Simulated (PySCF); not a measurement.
# Computed properties of B(H)(NCO)(OH) (CH₂BNO₂), SMILES O=C=NBO

B(H)(NCO)(OH) (CH2BNO2), SMILES O=C=NBO. Coordinates come from a B3LYP-D3(BJ)/def2-SVP optimisation. One conformer was computed; it need not be the lowest. All values are computed for the isolated molecule unless a solvent is named; none is compared with measurement here.

**Structure.** The optimised structure has Cs symmetry. All 15 harmonic modes at B3LYP-D3(BJ)/def2-SVP (PySCF) are real, so it is a minimum. With heavy atoms numbered as in [BH:1]([N:3]=[C:4]=[O:5])[OH:6], the shortest bond between them is C4–O5 at 1.169 Å and the longest B1–N3 at 1.435 Å.

**Vibrations.** The strongest infrared lines (harmonic, unscaled, degenerate partners summed) lie at 2443 cm⁻¹ (1385 km/mol, C 69 %, N 19 %, O 12 %), 1370 cm⁻¹ (387 km/mol, B 54 %, O 34 %), 1593 cm⁻¹ (206 km/mol, N 50 %, O 29 %, B 18 %). The softest mode is at 79 cm⁻¹ and the zero-point energy is 26.2 kcal/mol.

**Electronic structure.** B3LYP/def2-TZVP (PySCF) places the frontier levels at -8.64 and -1.02 eV, a gap of 7.62 eV, and gives a dipole moment of 1.26 D and a mean polarisability of 39.0 bohr³.

**Excitations.** TDDFT-CAM-B3LYP/def2-SVPD (PySCF) has S1 at 6.26 eV (198 nm, f = 0.003, weak); the most intense of the 10 singlets computed lies at 8.85 eV (f = 0.42). T1 (TDA) is at 6.01 eV. No vertical singlet excitation falls in the visible range (under 3.1 eV).

**NMR.** GIAO shifts at KT2/pcSseg-1 (PySCF) (non-relativistic, atoms alike by connectivity averaged): ¹³C at 122.6 ppm against TMS; ¹H from 4.9 to 5.2 ppm against TMS; ¹¹B at 11.4 ppm against BF3.
